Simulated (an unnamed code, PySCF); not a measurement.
Dimer: PH3 (SMILES P) (first 4 atoms) with CH3NO (SMILES NC=O); geometry from B3LYP-D3(BJ)/def2-TZVP, rigid monomers moved along the line of their centres of mass till P1···H9 is 2.45 Å.
(charge 0, multiplicity 1):
```xyz
10

P      0.16397     0.56537    -0.26264
H      1.43980     0.92575    -0.75947
H      0.14944    -0.69933    -0.89888
H     -0.54722     1.21843    -1.29842
N     -0.50029     0.71800     3.10554
C      0.27076    -0.14335     3.80840
O      0.23406    -0.29827     5.00935
H     -1.16988     1.28899     3.59548
H     -0.41563     0.79172     2.10324
H      0.96148    -0.71091     3.15710
```

Interaction energies are E(AB) − E(A) − E(B) at the monomers' geometry in the complex; basis-set methods are counterpoise corrected. Rows marked so take none.

Rows in 6-31G*, STO-3G carry no dispersion term and start afresh at each structure (6-31G* with six Cartesian d functions).

Programs: unnamed code; PySCF for 6-31G* rows, STO-3G rows, the dispersion terms. Values without a source in brackets are computed.

One of these levels gives 0.70 kcal/mol for the interaction energy. Which?
(A) PBE-D4/def2-TZVPPD
(B) BP86/6-31G* (no counterpoise)
(C) HF/STO-3G (no counterpoise)
(D) HF/aug-cc-pV(D+d)Z

D, HF/aug-cc-pV(D+d)Z. The others give -2.48 (HF/STO-3G (no counterpoise)), -2.91 (PBE-D4/def2-TZVPPD), -1.55 (BP86/6-31G* (no counterpoise))
